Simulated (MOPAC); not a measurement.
Input for MOPAC: PM6 on C4H8 (SMILES C=CCC), a point of a torsion scan.

```
PM6 1SCF PRECISE CHARGE=0 THREADS=1
C4H8

C      1.99866016 1     0.72401079 1    -0.52903849 1
C      0.71500672 1     0.41714487 1    -0.51381103 1
C     -0.10594475 1     0.27294784 1     0.73520345 1
C     -1.55653239 1    -0.08706226 1     0.43821816 1
H      2.55117689 1     0.89444350 1     0.38103537 1
H      2.55381795 1     0.81706509 1    -1.44668460 1
H      0.18838268 1     0.25142719 1    -1.44446019 1
H      0.33902565 1    -0.49792957 1     1.37108511 1
H     -0.07019507 1     1.20975312 1     1.29885270 1
H     -2.12341372 1    -0.18414937 1     1.36154796 1
H     -1.61305456 1    -1.03164563 1    -0.09885828 1
H     -2.02402446 1     0.68389285 1    -0.17085606 1
```

Program output:

```
*******************************************************************************
 **                                                                           **
 **                              MOPAC v23.2.5                                **
 **                                                                           **
 *******************************************************************************
 ** MOPAC's Digital Object Identifier: https://doi.org/10.5281/zenodo.6511958 **
 **                                                                           **
 ** Please cite the open-source release paper for use of this MOPAC version:  **
 ** J. E. Moussa and J. J. P. Stewart (2026)                                  **
 ** MOPAC: An open-source semiempirical molecular orbital program             **
 ** J. Open Source Softw., 11(119), 8025, https://doi.org/10.21105/joss.08025 **
 *******************************************************************************

                              PM6 CALCULATION RESULTS

 *******************************************************************************
 *  PM6        - The PM6 Hamiltonian to be used
 *
 *
 *
 *                 CHARGE ON SYSTEM = 0
 *
 *
 *
 *  PRECISE    - TIGHTER CRITERIA TO BE USED
 *  1SCF       - DO 1 SCF AND THEN STOP
 *  THREADS=1  - MULTI-THREADING NOT USED
 *  T=         - A TIME OF 172800.0 SECONDS REQUESTED
 *  DUMP=N     - RESTART FILE WRITTEN EVERY 7200.0 SECONDS REQUESTED
 *******************************************************************************
PM6 1SCF PRECISE CHARGE=0 THREADS=1
 C4H8

   ATOM   CHEMICAL          X               Y               Z
  NUMBER   SYMBOL      (ANGSTROMS)     (ANGSTROMS)     (ANGSTROMS)

     1       C          1.99866016  *   0.72401079  *  -0.52903849  *
     2       C          0.71500672  *   0.41714487  *  -0.51381103  *
     3       C         -0.10594475  *   0.27294784  *   0.73520345  *
     4       C         -1.55653239  *  -0.08706226  *   0.43821816  *
     5       H          2.55117689  *   0.89444350  *   0.38103537  *
     6       H          2.55381795  *   0.81706509  *  -1.44668460  *
     7       H          0.18838268  *   0.25142719  *  -1.44446019  *
     8       H          0.33902565  *  -0.49792957  *   1.37108511  *
     9       H         -0.07019507  *   1.20975312  *   1.29885270  *
    10       H         -2.12341372  *  -0.18414937  *   1.36154796  *
    11       H         -1.61305456  *  -1.03164563  *  -0.09885828  *
    12       H         -2.02402446  *   0.68389285  *  -0.17085606  *



          CARTESIAN COORDINATES

    NO.       ATOM           X           Y           Z

     1         C          1.9987      0.7240     -0.5290
     2         C          0.7150      0.4171     -0.5138
     3         C         -0.1059      0.2729      0.7352
     4         C         -1.5565     -0.0871      0.4382
     5         H          2.5512      0.8944      0.3810
     6         H          2.5538      0.8171     -1.4467
     7         H          0.1884      0.2514     -1.4445
     8         H          0.3390     -0.4979      1.3711
     9         H         -0.0702      1.2098      1.2989
    10         H         -2.1234     -0.1841      1.3615
    11         H         -1.6131     -1.0316     -0.0989
    12         H         -2.0240      0.6839     -0.1709

 General Reference for PM6:
 "Optimization of Parameters for Semiempirical Methods V: Modification of NDDO Approximations
 and Application to 70 Elements", J. J. P. Stewart, J. Mol. Mod., 13, 1173-1213 (2007)
 URL: https://link.springer.com/article/10.1007/s00894-007-0233-4

           Empirical Formula: C4 H8  =    12 atoms



      MOLECULAR POINT GROUP   :   Cs


      RHF CALCULATION, NO. OF DOUBLY OCCUPIED LEVELS = 12


 -------------------------------------------------------------------------------
 PM6 1SCF PRECISE CHARGE=0 THREADS=1
 C4H8



     1SCF WAS SPECIFIED, SO BFGS WAS NOT USED
     SCF FIELD WAS ACHIEVED


                              PM6 CALCULATION
                                                       MOPAC v23.2.5 Linux




          FINAL HEAT OF FORMATION =          2.16770 KCAL/MOL =       9.06965 KJ/MOL


          COSMO AREA              =        111.16 SQUARE ANGSTROMS
          COSMO VOLUME            =         95.27 CUBIC ANGSTROMS

          IONIZATION POTENTIAL    =         10.072162 EV
          HOMO LUMO ENERGIES (EV) =        -10.072  1.354
          NO. OF FILLED LEVELS    =         12
          MOLECULAR WEIGHT        =         56.1072         POINT GROUP:  Cs

          MOLECULAR DIMENSIONS (Angstroms)

            Atom       Atom       Distance
            H    10    H     6     5.54663
            H     9    H    11     2.89170
            H     8    H    12     2.79381


          SCF CALCULATIONS        =          1





   ATOM   CHEMICAL          X               Y               Z
  NUMBER   SYMBOL      (ANGSTROMS)     (ANGSTROMS)     (ANGSTROMS)

     1       C          1.99866016  *   0.72401079  *  -0.52903849  *
     2       C          0.71500672  *   0.41714487  *  -0.51381103  *
     3       C         -0.10594475  *   0.27294784  *   0.73520345  *
     4       C         -1.55653239  *  -0.08706226  *   0.43821816  *
     5       H          2.55117689  *   0.89444350  *   0.38103537  *
     6       H          2.55381795  *   0.81706509  *  -1.44668460  *
     7       H          0.18838268  *   0.25142719  *  -1.44446019  *
     8       H          0.33902565  *  -0.49792957  *   1.37108511  *
     9       H         -0.07019507  *   1.20975312  *   1.29885270  *
    10       H         -2.12341372  *  -0.18414937  *   1.36154796  *
    11       H         -1.61305456  *  -1.03164563  *  -0.09885828  *
    12       H         -2.02402446  *   0.68389285  *  -0.17085606  *

                             CARTESIAN COORDINATES

   1    C        1.998660160     0.724010790    -0.529038490
   2    C        0.715006720     0.417144870    -0.513811030
   3    C       -0.105944750     0.272947840     0.735203450
   4    C       -1.556532390    -0.087062260     0.438218160
   5    H        2.551176890     0.894443500     0.381035370
   6    H        2.553817950     0.817065090    -1.446684600
   7    H        0.188382680     0.251427190    -1.444460190
   8    H        0.339025650    -0.497929570     1.371085110
   9    H       -0.070195070     1.209753120     1.298852700
  10    H       -2.123413720    -0.184149370     1.361547960
  11    H       -1.613054560    -1.031645630    -0.098858280
  12    H       -2.024024460     0.683892850    -0.170856060


           Empirical Formula: C4 H8  =    12 atoms



      MOLECULAR POINT GROUP   :   Cs


                  EIGENVALUES
 -28.50866 -26.00052 -21.86006 -19.56344 -15.55959 -15.48357 -15.06946 -13.02646
 -12.59504 -12.43973 -11.66228 -10.07216   1.35390   4.16722   4.39378   5.61829
   5.79608   5.87489   6.10762   6.16730   6.37147   6.69818   6.72142   6.85916


              NET ATOMIC CHARGES AND DIPOLE CONTRIBUTIONS

  ATOM NO.   TYPE          CHARGE      No. of ELECS.   s-Pop       p-Pop
    1          C          -0.393845        4.3938     1.11551     3.27834
    2          C          -0.070711        4.0707     1.10859     2.96212
    3          C          -0.251508        4.2515     1.07437     3.17714
    4          C          -0.456852        4.4569     1.07933     3.37752
    5          H           0.153213        0.8468     0.84679
    6          H           0.154417        0.8456     0.84558
    7          H           0.132415        0.8676     0.86759
    8          H           0.143524        0.8565     0.85648
    9          H           0.143520        0.8565     0.85648
   10          H           0.146920        0.8531     0.85308
   11          H           0.149452        0.8505     0.85055
   12          H           0.149456        0.8505     0.85054
 DIPOLE           X         Y         Z       TOTAL
 POINT-CHG.    -0.513    -0.115     0.222     0.570
 HYBRID        -0.016    -0.003     0.018     0.025
 SUM           -0.529    -0.118     0.240     0.593


          ATOMIC ORBITAL ELECTRON POPULATIONS

     Atom    s        px        py        pz
    1  C   1.11551   1.05176   1.07996   1.14662
    2  C   1.10859   0.98640   0.94268   1.03303
    3  C   1.07437   0.98678   1.14076   1.04960
    4  C   1.07933   1.04628   1.16513   1.16611
    5  H   0.84679
    6  H   0.84558
    7  H   0.86759
    8  H   0.85648
    9  H   0.85648
   10  H   0.85308
   11  H   0.85055
   12  H   0.85054

 **********************
 *                    *
 * JOB ENDED NORMALLY *
 *                    *
 **********************




 == MOPAC DONE ==
```

The run finished.

Cost: about 0.020 core-seconds (a rough figure).
